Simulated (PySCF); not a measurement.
Ligands exchanged one at a time, Ge Br-OCH3. All species are isolated molecules in the gas phase. One relaxed conformer stands for each flexible species; it need not be the lowest. Strings in code marks are SMILES.

The HOMO from two functionals at the same geometries (PBE0-D3(BJ)/def2-SVP), both in PySCF: PBE-D3(BJ)/def2-TZVP and PBE0-D3(BJ)/def2-TZVP. 

```
species                                                                                                   PBE-D3(BJ)/def2-TZVP (eV)
--------------------------------------------------------------------------------------------------------  -------------------------
0 of 4 Br replaced by OCH3 (`[Br][Ge]([Br])([Br])[Br]`)                                                                       -7.49
1 of 4 Br replaced by OCH3 (`C[O][Ge]([Br])([Br])[Br]` (C–O–Ge–Br torsion 60°))                                               -7.16
2 of 4 Br replaced by OCH3 (`C[O][Ge]([Br])([Br])[O]C` (C–O–Ge–Br torsion -179°, Br–Ge–O–C torsion 63°))                      -6.94
3 of 4 Br replaced by OCH3 (`[Ge]([O]C)([Br])([O]C)[O]C`)                                                                     -6.77
4 of 4 Br replaced by OCH3 (`C[O][Ge]([O]C)([O]C)[O]C`)                                                                       -6.45
```

### Question
What does PBE0-D3(BJ)/def2-TZVP give for each?

### Answer

- 0 of 4 Br replaced by OCH3 (`[Br][Ge]([Br])([Br])[Br]`): -8.80
- 1 of 4 Br replaced by OCH3 (`C[O][Ge]([Br])([Br])[Br]` (C–O–Ge–Br torsion 60°)): -8.63
- 2 of 4 Br replaced by OCH3 (`C[O][Ge]([Br])([Br])[O]C` (C–O–Ge–Br torsion -179°, Br–Ge–O–C torsion 63°)): -8.49
- 3 of 4 Br replaced by OCH3 (`[Ge]([O]C)([Br])([O]C)[O]C`): -8.37
- 4 of 4 Br replaced by OCH3 (`C[O][Ge]([O]C)([O]C)[O]C`): -8.06
Over these rows, drawn at random from the members with no instability flagged (it was tested for open shells, ions and some series alone), PBE minus PBE0-D3(BJ): mean +1.51 eV, from +1.31 eV to +1.61 eV.
